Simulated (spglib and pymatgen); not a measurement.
**Rb2NaCrF6: one structure**

```
Rb2NaCrF6
1.0
    0.00000     4.29594     4.29594
    4.29594     0.00000     4.29594
    4.29594     4.29594     0.00000
Rb Na Cr F
2 1 1 6
Direct
  0.75000   0.75000   0.75000
  0.25000   0.25000   0.25000
  0.50000   0.50000   0.50000
  0.00000   0.00000   0.00000
  0.77183   0.22817   0.77183
  0.22817   0.77183   0.22817
  0.77183   0.22817   0.22817
  0.22817   0.77183   0.77183
  0.77183   0.77183   0.22817
  0.22817   0.22817   0.77183
```

Problem. Give the reciprocal lattice vectors (with 2π) and the volume of the Brillouin zone.

Solution. rows in 1/Å:
```
-0.7313   0.7313   0.7313
 0.7313  -0.7313   0.7313
 0.7313   0.7313  -0.7313
```

Zone volume 1.564 Å⁻³.

Problem. How many irreducible k-points remain of a Γ-centred 7×7×7 mesh, with time reversal?

Solution. 20 of 343.

The structure is the DFT-relaxed one (GGA, GGA+U or r2SCAN) of Materials Project entry mp-560936. By spglib and pymatgen, symprec 0.01 Å.
